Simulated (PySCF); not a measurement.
PySCF input for C2H3ClO2Si, SMILES Cl[SiH]1OC=CO1, B3LYP/def2-TZVP. Geometry: PBE0-D3(BJ)/def2-SVP. The structure was generated by enumeration, and PubChem lists no compound with its InChIKey, so it may never have been made.

```python
import numpy as np
from pyscf import gto, scf, dft, lo
from pyscf.data import radii
from pyscf.prop.polarizability import rks as pol

mol = gto.M(
    atom='''
    Cl    2.01158245   -0.45050172    0.00000000
    Si    0.28927131    0.65572208   -0.00000001
    O    -0.74576727    0.20650103    1.24586748
    C    -1.82139027   -0.43094575    0.66969449
    C    -1.82139027   -0.43094576   -0.66969448
    O    -0.74576727    0.20650103   -1.24586748
    H     0.65203761    2.08254321   -0.00000001
    H    -2.55488901   -0.86839522    1.34477374
    H    -2.55488901   -0.86839523   -1.34477374
    ''',
    basis='def2-TZVP',
    charge=0,
    spin=0,
    symmetry=True,
    max_memory=1600,
    verbose=4,
)
mf = dft.RKS(mol, xc='b3lyp').density_fit(auxbasis='def2-universal-jkfit')
mf.grids.level = 3
mf.conv_tol = 1e-10
mf.max_cycle = 100
mf.kernel()
mf.analyze()

# [left out here: the lines that compute and print the populations, bond orders and multipoles]
```

Output:

```
PySCF version 2.14.0

[INPUT] verbose = 4
[INPUT] num. atoms = 9
[INPUT] num. electrons = 62
[INPUT] charge = 0
[INPUT] spin (= nelec alpha-beta = 2S) = 0
[INPUT] symmetry True subgroup None
[INPUT] Mole.unit = angstrom
[INPUT] Symbol           X                Y                Z      unit          X                Y                Z       unit  Magmom
[INPUT]  1 Cl     2.011582450000  -0.450501720000   0.000000000000 AA    3.801339907482  -0.851324869445   0.000000000000 Bohr   0.0
[INPUT]  2 Si     0.289271310000   0.655722080000  -0.000000010000 AA    0.546643551594   1.239135145030  -0.000000018897 Bohr   0.0
[INPUT]  3 O     -0.745767270000   0.206501030000   1.245867480000 AA   -1.409295892965   0.390230391141   2.354348324702 Bohr   0.0
[INPUT]  4 C     -1.821390270000  -0.430945750000   0.669694490000 AA   -3.441928776248  -0.814369442045   1.265539173230 Bohr   0.0
[INPUT]  5 C     -1.821390270000  -0.430945760000  -0.669694480000 AA   -3.441928776248  -0.814369460943  -1.265539154333 Bohr   0.0
[INPUT]  6 O     -0.745767270000   0.206501030000  -1.245867480000 AA   -1.409295892965   0.390230391141  -2.354348324702 Bohr   0.0
[INPUT]  7 H      0.652037610000   2.082543210000  -0.000000010000 AA    1.232172505816   3.935436309473  -0.000000018897 Bohr   0.0
[INPUT]  8 H     -2.554889010000  -0.868395220000   1.344773740000 AA   -4.828040507561  -1.641029133681   2.541254068107 Bohr   0.0
[INPUT]  9 H     -2.554889010000  -0.868395230000  -1.344773740000 AA   -4.828040507561  -1.641029152579  -2.541254068107 Bohr   0.0

nuclear repulsion = 366.092809188883
point group symmetry = Cs
symmetry origin: [ 6.09588967e-10  1.82876716e-09 -2.74315080e-09]
symmetry axis x: [ 1.00000000e+00  1.77053605e-10 -1.58978975e-09]
symmetry axis y: [-1.77053597e-10  1.00000000e+00  5.43661370e-09]
symmetry axis z: [ 1.58978975e-09 -5.43661380e-09  1.00000000e+00]
num. orbitals of irrep A' = 123
num. orbitals of irrep A" = 93
number of shells = 82
number of NR pGTOs = 334
[...]
MO #187 (A" #80), energy= 5.39113483999227 occ= 0
MO #188 (A" #81), energy= 5.45074216813699 occ= 0
MO #189 (A' #108), energy= 5.658170379735 occ= 0
MO #190 (A" #82), energy= 5.77288380120761 occ= 0
MO #191 (A' #109), energy= 5.8373075526639 occ= 0
MO #192 (A' #110), energy= 5.90438541711004 occ= 0
MO #193 (A" #83), energy= 6.10198463880799 occ= 0
MO #194 (A' #111), energy= 6.18511614515765 occ= 0
MO #195 (A" #84), energy= 6.18719218959258 occ= 0
MO #196 (A' #112), energy= 6.45710550802346 occ= 0
MO #197 (A" #85), energy= 6.54867714072455 occ= 0
MO #198 (A' #113), energy= 6.5577020780211 occ= 0
MO #199 (A" #86), energy= 6.56217127045101 occ= 0
MO #200 (A" #87), energy= 6.68311039167849 occ= 0
MO #201 (A' #114), energy= 6.68805409994709 occ= 0
MO #202 (A" #88), energy= 6.73143801383345 occ= 0
MO #203 (A' #115), energy= 6.82629231971906 occ= 0
MO #204 (A' #116), energy= 6.94468241160682 occ= 0
MO #205 (A" #89), energy= 6.95190053152763 occ= 0
MO #206 (A' #117), energy= 7.01326950802562 occ= 0
MO #207 (A" #90), energy= 7.16681785060355 occ= 0
MO #208 (A" #91), energy= 10.7006803784552 occ= 0
MO #209 (A' #118), energy= 10.7336467842725 occ= 0
MO #210 (A' #119), energy= 10.8740941886275 occ= 0
MO #211 (A' #120), energy= 11.5272543600354 occ= 0
MO #212 (A' #121), energy= 22.1778610438858 occ= 0
MO #213 (A" #92), energy= 22.7554310197882 occ= 0
MO #214 (A' #122), energy= 24.9021734337138 occ= 0
MO #215 (A' #123), energy= 43.6668126758779 occ= 0
MO #216 (A" #93), energy= 43.9225199841459 occ= 0
 ** Mulliken pop on meta-lowdin orthogonal AOs  **
 ** Mulliken pop  **
pop of  0 Cl 1s           1.99999
pop of  0 Cl 2s           1.99969
pop of  0 Cl 3s           1.85904
pop of  0 Cl 4s           0.00178
pop of  0 Cl 5s           0.00021
pop of  0 Cl 2px          1.99990
pop of  0 Cl 2py          1.99991
pop of  0 Cl 2pz          1.99992
pop of  0 Cl 3px          1.67039
pop of  0 Cl 3py          1.81669
pop of  0 Cl 3pz          1.90069
pop of  0 Cl 4px          0.00235
pop of  0 Cl 4py          0.00210
pop of  0 Cl 4pz          0.00080
pop of  0 Cl 5px          0.00065
pop of  0 Cl 5py          0.00033
pop of  0 Cl 5pz          0.00011
pop of  0 Cl 6px          0.00017
pop of  0 Cl 6py          0.00015
pop of  0 Cl 6pz          0.00007
pop of  0 Cl 3dxy         0.00956
pop of  0 Cl 3dyz         0.00142
pop of  0 Cl 3dz^2        0.00351
pop of  0 Cl 3dxz         0.00291
pop of  0 Cl 3dx2-y2      0.00474
pop of  0 Cl 4dxy         0.00056
pop of  0 Cl 4dyz         0.00015
pop of  0 Cl 4dz^2        0.00017
pop of  0 Cl 4dxz         0.00028
pop of  0 Cl 4dx2-y2      0.00043
pop of  0 Cl 4f-3         0.00081
pop of  0 Cl 4f-2         0.00022
pop of  0 Cl 4f-1         0.00014
pop of  0 Cl 4f+0         0.00015
pop of  0 Cl 4f+1         0.00034
pop of  0 Cl 4f+2         0.00006
pop of  0 Cl 4f+3         0.00034
pop of  1 Si 1s           1.99999
pop of  1 Si 2s           1.99966
pop of  1 Si 3s           0.90381
pop of  1 Si 4s           0.01026
pop of  1 Si 5s           0.00048
pop of  1 Si 2px          1.99986
pop of  1 Si 2py          1.99987
pop of  1 Si 2pz          1.99986
pop of  1 Si 3px          0.54355
pop of  1 Si 3py          0.75172
pop of  1 Si 3pz          0.44300
pop of  1 Si 4px          0.01476
pop of  1 Si 4py          0.01459
pop of  1 Si 4pz          0.01301
pop of  1 Si 5px          0.00151
pop of  1 Si 5py          0.00091
pop of  1 Si 5pz          0.00246
pop of  1 Si 6px          0.00013
pop of  1 Si 6py          0.00009
pop of  1 Si 6pz          0.00019
pop of  1 Si 3dxy         0.01295
pop of  1 Si 3dyz         0.01093
pop of  1 Si 3dz^2        0.00936
pop of  1 Si 3dxz         0.01201
pop of  1 Si 3dx2-y2      0.01520
pop of  1 Si 4dxy         0.00351
pop of  1 Si 4dyz         0.00139
pop of  1 Si 4dz^2        0.00370
pop of  1 Si 4dxz         0.00458
pop of  1 Si 4dx2-y2      0.00449
pop of  1 Si 4f-3         0.00173
pop of  1 Si 4f-2         0.00046
pop of  1 Si 4f-1         0.00042
pop of  1 Si 4f+0         0.00075
pop of  1 Si 4f+1         0.00124
pop of  1 Si 4f+2         0.00095
pop of  1 Si 4f+3         0.00129
pop of  2 O 1s            1.99994
pop of  2 O 2s            1.63141
pop of  2 O 3s            0.00302
pop of  2 O 4s            0.00098
pop of  2 O 5s            0.00009
pop of  2 O 2px           1.46326
pop of  2 O 2py           1.69192
pop of  2 O 2pz           1.74831
pop of  2 O 3px           0.00375
pop of  2 O 3py           0.00376
pop of  2 O 3pz           0.00333
pop of  2 O 4px           0.00063
pop of  2 O 4py           0.00044
pop of  2 O 4pz           0.00114
pop of  2 O 3dxy          0.00112
pop of  2 O 3dyz          0.00324
pop of  2 O 3dz^2         0.00359
pop of  2 O 3dxz          0.00435
pop of  2 O 3dx2-y2       0.00063
pop of  2 O 4dxy          0.00016
pop of  2 O 4dyz          0.00033
pop of  2 O 4dz^2         0.00041
pop of  2 O 4dxz          0.00047
pop of  2 O 4dx2-y2       0.00010
pop of  2 O 4f-3          0.00022
pop of  2 O 4f-2          0.00023
pop of  2 O 4f-1          0.00003
pop of  2 O 4f+0          0.00004
pop of  2 O 4f+1          0.00007
pop of  2 O 4f+2          0.00012
pop of  2 O 4f+3          0.00018
pop of  3 C 1s            1.99989
pop of  3 C 2s            0.96237
pop of  3 C 3s            0.00469
pop of  3 C 4s            0.00079
pop of  3 C 5s            0.00016
pop of  3 C 2px           0.92764
pop of  3 C 2py           1.03382
pop of  3 C 2pz           1.02181
pop of  3 C 3px           0.00529
pop of  3 C 3py           0.00416
pop of  3 C 3pz           0.00900
pop of  3 C 4px           0.00073
pop of  3 C 4py           0.00060
pop of  3 C 4pz           0.00102
pop of  3 C 3dxy          0.00293
pop of  3 C 3dyz          0.00167
pop of  3 C 3dz^2         0.00314
pop of  3 C 3dxz          0.00180
pop of  3 C 3dx2-y2       0.00342
pop of  3 C 4dxy          0.00024
pop of  3 C 4dyz          0.00026
pop of  3 C 4dz^2         0.00020
pop of  3 C 4dxz          0.00059
pop of  3 C 4dx2-y2       0.00035
pop of  3 C 4f-3          0.00061
pop of  3 C 4f-2          0.00065
pop of  3 C 4f-1          0.00020
pop of  3 C 4f+0          0.00084
pop of  3 C 4f+1          0.00030
pop of  3 C 4f+2          0.00023
pop of  3 C 4f+3          0.00031
pop of  4 C 1s            1.99989
pop of  4 C 2s            0.96237
pop of  4 C 3s            0.00469
pop of  4 C 4s            0.00079
pop of  4 C 5s            0.00016
pop of  4 C 2px           0.92764
pop of  4 C 2py           1.03382
pop of  4 C 2pz           1.02181
pop of  4 C 3px           0.00529
pop of  4 C 3py           0.00416
pop of  4 C 3pz           0.00900
pop of  4 C 4px           0.00073
pop of  4 C 4py           0.00060
pop of  4 C 4pz           0.00102
pop of  4 C 3dxy          0.00293
pop of  4 C 3dyz          0.00167
pop of  4 C 3dz^2         0.00314
pop of  4 C 3dxz          0.00180
pop of  4 C 3dx2-y2       0.00342
pop of  4 C 4dxy          0.00024
pop of  4 C 4dyz          0.00026
pop of  4 C 4dz^2         0.00020
pop of  4 C 4dxz          0.00059
pop of  4 C 4dx2-y2       0.00035
pop of  4 C 4f-3          0.00061
pop of  4 C 4f-2          0.00065
pop of  4 C 4f-1          0.00020
pop of  4 C 4f+0          0.00084
pop of  4 C 4f+1          0.00030
pop of  4 C 4f+2          0.00023
pop of  4 C 4f+3          0.00031
pop of  5 O 1s            1.99994
pop of  5 O 2s            1.63141
pop of  5 O 3s            0.00302
pop of  5 O 4s            0.00098
pop of  5 O 5s            0.00009
pop of  5 O 2px           1.46326
pop of  5 O 2py           1.69192
pop of  5 O 2pz           1.74831
pop of  5 O 3px           0.00375
pop of  5 O 3py           0.00376
pop of  5 O 3pz           0.00333
pop of  5 O 4px           0.00063
pop of  5 O 4py           0.00044
pop of  5 O 4pz           0.00114
pop of  5 O 3dxy          0.00112
pop of  5 O 3dyz          0.00324
pop of  5 O 3dz^2         0.00359
pop of  5 O 3dxz          0.00435
pop of  5 O 3dx2-y2       0.00063
pop of  5 O 4dxy          0.00016
pop of  5 O 4dyz          0.00033
pop of  5 O 4dz^2         0.00041
pop of  5 O 4dxz          0.00047
pop of  5 O 4dx2-y2       0.00010
pop of  5 O 4f-3          0.00022
pop of  5 O 4f-2          0.00023
pop of  5 O 4f-1          0.00003
pop of  5 O 4f+0          0.00004
pop of  5 O 4f+1          0.00007
pop of  5 O 4f+2          0.00012
pop of  5 O 4f+3          0.00018
pop of  6 H 1s            1.08864
pop of  6 H 2s            0.00571
pop of  6 H 3s            0.00132
pop of  6 H 2px           0.00060
pop of  6 H 2py           0.00519
pop of  6 H 2pz           0.00018
pop of  7 H 1s            0.84836
pop of  7 H 2s            0.00646
pop of  7 H 3s            0.00329
pop of  7 H 2px           0.00053
pop of  7 H 2py           0.00038
pop of  7 H 2pz           0.00047
pop of  8 H 1s            0.84836
pop of  8 H 2s            0.00646
pop of  8 H 3s            0.00329
pop of  8 H 2px           0.00053
pop of  8 H 2py           0.00038
pop of  8 H 2pz           0.00047
 [note: PySCF takes these on meta-Lowdin orbitals]
 ** Mulliken atomic charges  **
charge of    0Cl =     -0.28074
charge of    1Si =      1.21536
charge of    2O =     -0.56728
charge of    3C =      0.01030
charge of    4C =      0.01030
charge of    5O =     -0.56728
charge of    6H =     -0.10164
charge of    7H =      0.14049
charge of    8H =      0.14049
Dipole moment(X, Y, Z, Debye): -0.97991,  0.29028, -0.00000
Mulliken charges [-0.2143  0.7054 -0.36   -0.0013 -0.0013 -0.36   -0.0286  0.1301  0.1301] spin [0. 0. 0. 0. 0. 0. 0. 0. 0.]
lowdin charges [ 0.2565 -0.1338  0.119  -0.2974 -0.2974  0.119  -0.0357  0.1349  0.1349] spin [0. 0. 0. 0. 0. 0. 0. 0. 0.]
meta_lowdin charges [-0.2807  1.2154 -0.5673  0.0103  0.0103 -0.5673 -0.1016  0.1405  0.1405] spin [0. 0. 0. 0. 0. 0. 0. 0. 0.]
IAO charges [-0.3072  1.339  -0.6013 -0.0172 -0.0172 -0.6013 -0.1382  0.1717  0.1717] spin [0. 0. 0. 0. 0. 0. 0. 0. 0.]
bond order Cl1-Si2: Mayer 1.195, Wiberg (Lowdin) 1.876
bond order Si2-O3: Mayer 1.099, Wiberg (Lowdin) 1.404
bond order Si2-C4: Mayer 0.037, Wiberg (Lowdin) 0.254
bond order O3-C4: Mayer 1.005, Wiberg (Lowdin) 1.544
bond order Si2-C5: Mayer 0.037, Wiberg (Lowdin) 0.254
bond order O3-C5: Mayer 0.045, Wiberg (Lowdin) 0.222
bond order C4-C5: Mayer 1.819, Wiberg (Lowdin) 2.033
bond order Si2-O6: Mayer 1.099, Wiberg (Lowdin) 1.404
bond order C4-O6: Mayer 0.045, Wiberg (Lowdin) 0.222
bond order C5-O6: Mayer 1.005, Wiberg (Lowdin) 1.544
bond order Si2-H7: Mayer 0.938, Wiberg (Lowdin) 0.924
bond order C4-H8: Mayer 0.958, Wiberg (Lowdin) 0.870
bond order C5-H8: Mayer -0.006, Wiberg (Lowdin) 0.105
bond order C4-H9: Mayer -0.006, Wiberg (Lowdin) 0.105
bond order C5-H9: Mayer 0.958, Wiberg (Lowdin) 0.870
dipole / D [-0.9799  0.2903 -0.    ] traceless quadrupole (Buckingham) / D A [[ 3.2606  4.885   0.    ]
 [ 4.885   0.7741  0.    ]
 [ 0.      0.     -4.0346]]
ESP charges [-0.0963  0.3867 -0.2134 -0.1177 -0.1177 -0.2134  0.0238  0.1741  0.1741]
Isotropic polarizability 59.2457665241
Polarizability anisotropy 16.5191549207
```

The run converged.
